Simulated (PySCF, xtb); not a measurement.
C₂Br₂ClF, SMILES FC(Cl)=C(Br)Br.

Harmonic wavenumbers (cm⁻¹) from GFN2-xTB (xtb) at its own minimum, in rising order: 99, 107, 146, 247, 271, 318, 424, 425, 719, 809, 1079, 1617.

Question: What does PySCF 2.14.0 with PBE0-D3(BJ)/def2-SVP give at its own minimum? (The exact figures need the calculation; the answer reports its results.)

Answer: 107, 141, 174, 285, 291, 367, 479, 572, 820, 933, 1245, 1721. Paired by order, the mean absolute difference is 73 cm⁻¹ and the zero-point energies are 9.0 and 10.2 kcal/mol.
